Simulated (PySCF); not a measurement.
Gas-phase reaction: 3 AlH₂Cl + 2 C₃H₆ (propylene) → 3 Al(CH₃)₂Cl

Computed with PySCF and rigid-rotor harmonic-oscillator thermochemistry at 1 bar. † marks an energy on the PBE0/def2-TZVP geometry and frequencies; other levels use their own. All species are closed-shell singlets. AlH₂Cl, Al(CH₃)₂Cl: computed as isolated molecules; such fragments, hydroxides, amides, oligomers or adducts are transient or little studied in the gas.

PBE/def2-TZVP† gives ΔH°(298 K) = -447 kJ.

Problem. What do ωB97X-V/def2-TZVP†, PBE0/def2-QZVP†, PBE/def2-SVP give?

Solution. ωB97X-V/def2-TZVP†: -449 kJ; PBE0/def2-QZVP†: -467 kJ; PBE/def2-SVP: -435 kJ. For scale, ΔH°(298 K) is -447 kJ at this level, -455 kJ at ωB97M-V/def2-TZVP†, and runs from -509 to -346 kJ over the 19 levels computed.
